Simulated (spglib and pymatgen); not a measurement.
Space group Immm (No. 71); a = 3.8641 Å, b = 5.9871 Å, c = 11.8107 Å, α = β = γ = 90.00°

| atom | site | symmetry | x | y | z |
|---|---|---|---|---|---|
| Ba | 2c | mmm | 0.0000 | 0.0000 | 0.5000 |
| Nd | 4j | mm2 | 0.5000 | 0.0000 | 0.2027 |
| Ni | 2a | mmm | 0.0000 | 0.0000 | 0.0000 |
| O | 2b | mmm | 0.5000 | 0.0000 | 0.0000 |
| O | 8l | m.. | 0.0000 | 0.2415 | 0.1451 |

Question: Treat the ions as point charges Ba +2, Nd +3, Ni +2, O -2: what are the Madelung potentials and the lattice sum per formula unit?

Answer: Ewald energy -233.31 eV per BaNd2NiO5 (-22511 kJ/mol). Potentials: Ba (2c) -17.85 V, Nd (4j) -28.89 V, Ni (2a) -26.61 V, O (2b) 21.31 V, O (8l) 20.22 V (zero of potential: the cell average). This is the point-charge term alone, without repulsion, polarisation or covalency.

The structure is the DFT-relaxed one (GGA, GGA+U or r2SCAN) of Materials Project entry mp-18763. Analysis: spglib and pymatgen, 0.01 Å.
